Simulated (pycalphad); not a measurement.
Computed with pycalphad from the COST 507 light-alloy database (1999), at 1 atm. The database dates from 1999; later assessments differ in places, in temperatures and in the compounds included. Diffusion is slow at the low end, where real alloys seldom reach equilibrium.

Question: How does the equilibrium phase assembly of Cu-0.45Ni (at.%) change on cooling from 1950 K to 500 K?

Answer: 
| T (K) | phases above | phases below |
|---|---|---|
| 1360.6 | LIQUID | FCC_A1 + LIQUID |
| 1359.6 | FCC_A1 + LIQUID | FCC_A1 |
Changes were sought between steps of 25 K, so a narrower field can be missed.

FCC_A1 is fcc.
